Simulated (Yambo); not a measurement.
Input:

```xyz
4
Lattice="2.0432 1.1796 7.6110 -2.0432 1.1796 7.6110 0.0000 -2.3593 7.6110" Properties=species:S:1:pos:R:3 pbc="T T T"
N      0.0000     0.0000    11.4164
Cl     0.0000     0.0000     0.0000
Ba     0.0000     0.0000     5.2737
Ba     0.0000     0.0000    17.5592
```

Workflow: norm-conserving PBEsol (Quantum ESPRESSO, 84 Ry, without SOC), then G0W0 in Yambo (4×4×4 Γ-centred k mesh, 118 bands and a 6 Ry block in the screening, 118 bands in G with the Bruneval-Gonze terminator, plasmon pole fitted at 27.2 eV).

Give the PBEsol and G0W0 gaps between the band edges found on this mesh, and say where the edges lie.

Edges: F → F. PBEsol: 0.99 eV; G0W0: 1.77 eV. Convergence of the G0W0 settings was not tested. 

Geometry strained from the cell relaxed with PBEsol, atoms relaxed again.

The structure is a Materials Project entry; no match was found in the copy of COD used, and its stability was not checked.
